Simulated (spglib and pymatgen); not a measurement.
# Ca3(SiAs2)2 in P2₁/c

Space group P2₁/c (No. 14); a = 7.295 Å, b = 17.711 Å, c = 7.156 Å, α = γ = 90.00°, β = 111.68°

```csv
atom,site,symmetry,x,y,z
Ca,4e,1,0.2548,0.9399,0.0117
Ca,4e,1,0.2613,0.4404,0.0025
Ca,4e,1,0.2186,0.6839,0.0132
Si,4e,1,0.3155,0.2598,0.4201
Si,4e,1,0.2124,0.1297,0.0293
As,4e,1,0.5034,0.3028,0.2282
As,4e,1,0.0390,0.1871,0.2221
As,4e,1,0.0082,0.4383,0.2519
As,4e,1,0.4978,0.0681,0.2416
```

Expand the sites to the full conventional cell.

36 atoms, in fractional coordinates:

```json
[
 {"atom": "Ca", "x": "0.2548", "y": "0.5601", "z": "0.5117"},
 {"atom": "Ca", "x": "0.2548", "y": "0.9399", "z": "0.0117"},
 {"atom": "Ca", "x": "0.7452", "y": "0.0601", "z": "0.9883"},
 {"atom": "Ca", "x": "0.7452", "y": "0.4399", "z": "0.4883"},
 {"atom": "Ca", "x": "0.2613", "y": "0.0596", "z": "0.5025"},
 {"atom": "Ca", "x": "0.2613", "y": "0.4404", "z": "0.0025"},
 {"atom": "Ca", "x": "0.7387", "y": "0.5596", "z": "0.9975"},
 {"atom": "Ca", "x": "0.7387", "y": "0.9404", "z": "0.4975"},
 {"atom": "Ca", "x": "0.2186", "y": "0.6839", "z": "0.0132"},
 {"atom": "Ca", "x": "0.2186", "y": "0.8161", "z": "0.5132"},
 {"atom": "Ca", "x": "0.7814", "y": "0.1839", "z": "0.4868"},
 {"atom": "Ca", "x": "0.7814", "y": "0.3161", "z": "0.9868"},
 {"atom": "Si", "x": "0.3155", "y": "0.2402", "z": "0.9201"},
 {"atom": "Si", "x": "0.3155", "y": "0.2598", "z": "0.4201"},
 {"atom": "Si", "x": "0.6845", "y": "0.7402", "z": "0.5799"},
 {"atom": "Si", "x": "0.6845", "y": "0.7598", "z": "0.0799"},
 {"atom": "Si", "x": "0.2124", "y": "0.1297", "z": "0.0293"},
 {"atom": "Si", "x": "0.2124", "y": "0.3703", "z": "0.5293"},
 {"atom": "Si", "x": "0.7876", "y": "0.6297", "z": "0.4707"},
 {"atom": "Si", "x": "0.7876", "y": "0.8703", "z": "0.9707"},
 {"atom": "As", "x": "0.4966", "y": "0.6972", "z": "0.7718"},
 {"atom": "As", "x": "0.4966", "y": "0.8028", "z": "0.2718"},
 {"atom": "As", "x": "0.5034", "y": "0.1972", "z": "0.7282"},
 {"atom": "As", "x": "0.5034", "y": "0.3028", "z": "0.2282"},
 {"atom": "As", "x": "0.0390", "y": "0.1871", "z": "0.2221"},
 {"atom": "As", "x": "0.0390", "y": "0.3129", "z": "0.7221"},
 {"atom": "As", "x": "0.9610", "y": "0.6871", "z": "0.2779"},
 {"atom": "As", "x": "0.9610", "y": "0.8129", "z": "0.7779"},
 {"atom": "As", "x": "0.0082", "y": "0.0617", "z": "0.7519"},
 {"atom": "As", "x": "0.0082", "y": "0.4383", "z": "0.2519"},
 {"atom": "As", "x": "0.9918", "y": "0.5617", "z": "0.7481"},
 {"atom": "As", "x": "0.9918", "y": "0.9383", "z": "0.2481"},
 {"atom": "As", "x": "0.4978", "y": "0.0681", "z": "0.2416"},
 {"atom": "As", "x": "0.4978", "y": "0.4319", "z": "0.7416"},
 {"atom": "As", "x": "0.5022", "y": "0.5681", "z": "0.2584"},
 {"atom": "As", "x": "0.5022", "y": "0.9319", "z": "0.7584"}
]
```

Coordinates from mp-540696 of the Materials Project (computed, not measured). By spglib and pymatgen, symprec 0.01 Å.
